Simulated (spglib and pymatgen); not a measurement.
Sr₂Bi₂Se₃O₂: monoclinic, a = 9.7227 Å, b = 4.1364 Å, c = 13.7638 Å, α = 90.00°, β = 123.81°, γ = 90.00°.

Problem. Give the spacings of the planes (013) and (232) and the angle between them.

Solution. d(013) = 2.803 Å, d(232) = 1.225 Å, angle between normals 27.9°; both lie in the zone [-7 6 -2].

Problem. Give the spacings of the planes (0 -1 3) and (3 1 -2) and the angle between them.

Solution. d(0 -1 3) = 2.803 Å, d(3 1 -2) = 2.543 Å, angle between normals 110.9°; both lie in the zone [-1 9 3].

Problem. Give the spacings of the planes (311) and (3 -2 -1) and the angle between them.

Solution. d(311) = 2.041 Å, d(3 -2 -1) = 1.707 Å, angle between normals 87.3°; both lie in the zone [1 6 -9].

Structure: Materials Project mp-1105110, relaxed with DFT. (spglib and pymatgen; tolerance 0.01 Å.)
